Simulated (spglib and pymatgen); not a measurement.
Cr5Si3B: hexagonal, a = 7.0204 Å, b = 7.0204 Å, c = 4.7075 Å, α = 90.00°, β = 90.00°, γ = 120.00°.

Compute d for (2 -1 0) and (210) and their interplanar angle.

d(2 -1 0) = 3.510 Å, d(210) = 2.298 Å, angle between normals 49.1°; both lie in the zone [001].

Compute d for (232) and (1 0 -1) and their interplanar angle.

d(232) = 1.200 Å, d(1 0 -1) = 3.722 Å, angle between normals 88.9°; both lie in the zone [-3 4 -3].

Compute d for (231) and (-1 1 2) and their interplanar angle.

d(231) = 1.337 Å, d(-1 1 2) = 2.195 Å, angle between normals 72.3°; both lie in the zone [1 -1 1].

Coordinates from mp-1189692 of the Materials Project (computed, not measured). Analysis: spglib and pymatgen, 0.01 Å.
